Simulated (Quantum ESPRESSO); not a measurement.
# Na in Li3BrO: quadrupolar couplings

Host, cell and atoms relaxed with PBE and no dispersion term (field gradients by a PBE PAW density (pw.x of a modified build of Quantum ESPRESSO, JTH datasets) with the all-electron reconstruction of Petrilli and co-workers, 22.5 Ha, k-mesh 6×6×6 through Γ):

| site | site symmetry | Vzz (10²¹ V/m²) | η_Q | ∣C_Q∣ (MHz) |
|---|---|---|---|---|
| Li (atoms 1, 2, 3) | 4/mmm | -0.63 | 0.00 | 0.61 (⁷Li) |
| Br (atom 4) | m-3m | 0 | – | 0 (⁷⁹Br) |
| O (atom 5) | m-3m | 0 | – | 0 (¹⁷O) |

Its cell: a = 3.982 Å, b = 3.982 Å, c = 3.982 Å, α = 90.00°, β = 90.00°, γ = 90.00°.

Changed cell (atom 1 is the new one; 30 Ha, k-mesh 6×6×6 through Γ):

```
Li2NaBrO
1.0
    4.73818     0.00000     0.00000
    0.00000     3.98867     0.00000
    0.00000     0.00000     3.98867
Na Li Br O
1 2 1 1
Direct
  0.50000   0.00000   0.00000
  0.00000   0.50000   0.00000
  0.00000   0.00000   0.50000
  0.50000   0.50000   0.50000
  0.00000   0.00000   0.00000
```
The cell was made here from a computed Materials Project entry: one of 3 Li replaced by Na, cell and atoms relaxed (PBE without dispersion, pw.x of Quantum ESPRESSO, symmetry kept). The parent is Li3BrO in Pm-3m; whether this form has been observed was not checked. The swapped cell is a model, not a known phase. Stability against distortions was not tested.

Quadrupole moments taken as inputs (sizes, barn, from the tables of PySCF and pymatgen): ⁷Li 0.0401, ⁷⁹Br 0.313, ¹⁷O 0.0256, ²³Na 0.104.

Convention: |Vzz| is the largest principal value, η_Q = (Vxx − Vyy)/Vzz, |C_Q| = |eQVzz/h|. Cores are frozen. Against all-electron runs on small test molecules, this scheme's |Vzz| missed by +6 % on Li, −5 % on Br, −2 to +6 % on O. Na had no test against all-electron runs.

Task: What do the sites of the changed cell show?

Result: 
```csv
site,distance to atom 1 (Å),Vzz (10²¹ V/m²),η_Q,∣C_Q∣ (MHz)
Na (atom 1),–,-2.35,0.00,5.91
"Li (atoms 2, 3)",3.10,-0.69,0.07,0.66
Br (atom 4),2.82,5.36,0.00,40.6
O (atom 5),2.37,-1.14,0.00,0.71
```
The swap repeats in every cell, so this is an ordered compound and not a dilute impurity.
